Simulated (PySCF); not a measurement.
H5Si2, charge -1. Atoms are numbered in the order given.

```xyz
7

Si    -1.0962    -0.0076     0.0000
Si     1.2803     0.1356     0.0000
H     -1.7518     0.7032     1.1847
H     -1.7518     0.7032    -1.1847
H     -1.8461    -1.3459     0.0000
H      1.3857    -0.9263     1.1349
H      1.3857    -0.9263    -1.1349
```
Charge -1, spin multiplicity 1.

Geometry: PBE-D3(BJ)/def2-SVPD.

These are PBE-D3(BJ)/def2-SVPD run with PySCF values and carry that method's errors.

Frequencies are harmonic and unscaled.

```json
[
 {"mode": "1", "ν (cm⁻¹)": "163", "IR (km/mol)": "1.3", "moving atoms (share of kinetic energy)": "H 98 %"},
 {"mode": "2", "ν (cm⁻¹)": "368", "IR (km/mol)": "15.5", "moving atoms (share of kinetic energy)": "H 95 %"},
 {"mode": "3", "ν (cm⁻¹)": "371", "IR (km/mol)": "7.2", "moving atoms (share of kinetic energy)": "H 90 %, Si 10 %"},
 {"mode": "4", "ν (cm⁻¹)": "378", "IR (km/mol)": "2.2", "moving atoms (share of kinetic energy)": "Si 86 %, H 14 %"},
 {"mode": "5", "ν (cm⁻¹)": "640", "IR (km/mol)": "90.3", "moving atoms (share of kinetic energy)": "H 84 %, Si 16 %"},
 {"mode": "6", "ν (cm⁻¹)": "667", "IR (km/mol)": "1.8", "moving atoms (share of kinetic energy)": "H 89 %, Si 11 %"},
 {"mode": "7", "ν (cm⁻¹)": "861", "IR (km/mol)": "299.2", "moving atoms (share of kinetic energy)": "H 91 %, Si 9 %"},
 {"mode": "8", "ν (cm⁻¹)": "893", "IR (km/mol)": "27.5", "moving atoms (share of kinetic energy)": "H 98 %"},
 {"mode": "9", "ν (cm⁻¹)": "924", "IR (km/mol)": "30.4", "moving atoms (share of kinetic energy)": "H 98 %"},
 {"mode": "10", "ν (cm⁻¹)": "924", "IR (km/mol)": "89.1", "moving atoms (share of kinetic energy)": "H 97 %"},
 {"mode": "11", "ν (cm⁻¹)": "1876", "IR (km/mol)": "247.0", "moving atoms (share of kinetic energy)": "H 97 %"},
 {"mode": "12", "ν (cm⁻¹)": "1880", "IR (km/mol)": "281.3", "moving atoms (share of kinetic energy)": "H 96 %"},
 {"mode": "13", "ν (cm⁻¹)": "1975", "IR (km/mol)": "388.5", "moving atoms (share of kinetic energy)": "H 97 %"},
 {"mode": "14", "ν (cm⁻¹)": "2015", "IR (km/mol)": "269.4", "moving atoms (share of kinetic energy)": "H 96 %"},
 {"mode": "15", "ν (cm⁻¹)": "2016", "IR (km/mol)": "256.5", "moving atoms (share of kinetic energy)": "H 98 %"}
]
```
